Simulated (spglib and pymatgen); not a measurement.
# La₃HfSb₅ in P6₃/mcm

Space group P6₃/mcm (No. 193); a = b = 9.671 Å, c = 6.395 Å, α = β = 90.00°, γ = 120.00°

| atom | site | symmetry | x | y | z |
|---|---|---|---|---|---|
| La | 6g | m2m | 0.3824 | 0.3824 | 0.2500 |
| Hf | 2b | -3.m | 0.0000 | 0.0000 | 0.0000 |
| Sb | 4d | 3.2 | 0.3333 | 0.6667 | 0.0000 |
| Sb | 6g | m2m | 0.2548 | 0.2548 | 0.7500 |

**Question.** How many optical modes are there at Γ, of which symmetry, and which show in IR and Raman spectra?

**Answer.** Point group 6/mmm, 18 atoms in the primitive cell, 54 modes. Γ = 2A1g + 3A2g + B1g + 2B2g + 3E1g + 5E2g + 4A2u + 4B1u + 2B2u + 6E1u + 4E2u. Acoustic: A2u + E1u. IR active: 3A2u + 5E1u. Raman active: 2A1g + 3E1g + 5E2g. Silent: 3A2g + B1g + 2B2g + 4B1u + 2B2u + 4E2u. (Labels as in phonopy's character tables, standard setting.)

Coordinates from mp-9436 of the Materials Project (computed, not measured). Worked out with spglib and pymatgen to 0.01 Å.
